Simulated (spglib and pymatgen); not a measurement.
CeAsRuO structure problem

```cif
data_As2Ce2O2Ru2
_chemical_formula_sum 'Ce2 As2 Ru2 O2'
_space_group_name_H-M_alt 'P 1'
_space_group_IT_number 1
_cell_length_a 4.10601
_cell_length_b 4.10601
_cell_length_c 8.09023
_cell_angle_alpha 90.000
_cell_angle_beta 90.000
_cell_angle_gamma 90.000
loop_
_space_group_symop_operation_xyz
  'x, y, z'
loop_
_atom_site_label
_atom_site_type_symbol
_atom_site_fract_x
_atom_site_fract_y
_atom_site_fract_z
_atom_site_occupancy
Ce1 Ce 0.00000 0.50000 0.85489 1
Ce2 Ce 0.50000 0.00000 0.14511 1
As1 As 0.00000 0.50000 0.33941 1
As2 As 0.50000 0.00000 0.66059 1
Ru1 Ru 0.00000 0.00000 0.50000 1
Ru2 Ru 0.50000 0.50000 0.50000 1
O1 O 0.00000 0.00000 0.00000 1
O2 O 0.50000 0.50000 0.00000 1
```

### Question
Reduce this cell to its standard setting and name the space group.

### Answer
Tetragonal, point group 4/mmm, Pearson symbol tP8; the primitive cell holds 8 atoms. Sites, in one of the equivalent choices of origin:

Space group P4/nmm, origin choice 1 (No. 129); a = b = 4.1060 Å, c = 8.0902 Å, α = β = γ = 90.00°

```tsv
atom	site	symmetry	x	y	z
Ce	2c	4mm	0.5000	0.0000	0.1451
As	2c	4mm	0.0000	0.5000	0.3394
Ru	2b	-4m2	0.5000	0.5000	0.5000
O	2a	-4m2	0.0000	0.0000	0.0000
```

Coordinates from mp-1080105 of the Materials Project (computed, not measured). By spglib and pymatgen, symprec 0.01 Å.
